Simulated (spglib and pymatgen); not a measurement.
```cif
data_La2Pt4Si4
_chemical_formula_sum 'La2 Si4 Pt4'
_space_group_name_H-M_alt 'P4/nmm :1'
_space_group_IT_number 129
_space_group_name_Hall 'P 4ab 2ab -1ab'
_cell_length_a 4.30594
_cell_length_b 4.30594
_cell_length_c 9.86875
_cell_angle_alpha 90.000
_cell_angle_beta 90.000
_cell_angle_gamma 90.000
loop_
_space_group_symop_operation_xyz
  'x, y, z'
  '-y+1/2, x+1/2, z'
  '-x, -y, z'
  'y+1/2, -x+1/2, z'
  'x+1/2, -y+1/2, -z'
  '-y, -x, -z'
  '-x+1/2, y+1/2, -z'
  'y, x, -z'
  '-x+1/2, -y+1/2, -z'
  'y, -x, -z'
  'x+1/2, y+1/2, -z'
  '-y, x, -z'
  '-x, y, z'
  'y+1/2, x+1/2, z'
  'x, -y, z'
  '-y+1/2, -x+1/2, z'
loop_
_atom_site_label
_atom_site_type_symbol
_atom_site_symmetry_multiplicity
_atom_site_Wyckoff_symbol
_atom_site_fract_x
_atom_site_fract_y
_atom_site_fract_z
_atom_site_occupancy
La1 La 2 c 0.00000 0.50000 0.25605 1
Si1 Si 2 b 0.50000 0.50000 0.50000 1
Si2 Si 2 c 0.50000 0.00000 0.12816 1
Pt1 Pt 2 a 0.00000 0.00000 0.00000 1
Pt2 Pt 2 c 0.50000 0.00000 0.37954 1
```

Q: Decompose the zone-centre vibrations into irreducible representations and say which are IR or Raman active.

A: Point group 4/mmm, 10 atoms in the primitive cell, 30 modes. Γ = 3A1g + 2B1g + 5Eg + 5A2u + 5Eu. Acoustic: A2u + Eu. IR active: 4A2u + 4Eu. Raman active: 3A1g + 2B1g + 5Eg. Silent: none. (Labels as in phonopy's character tables, standard setting.)

Coordinates from mp-1080606 of the Materials Project (computed, not measured). Analysis: spglib and pymatgen, 0.01 Å.
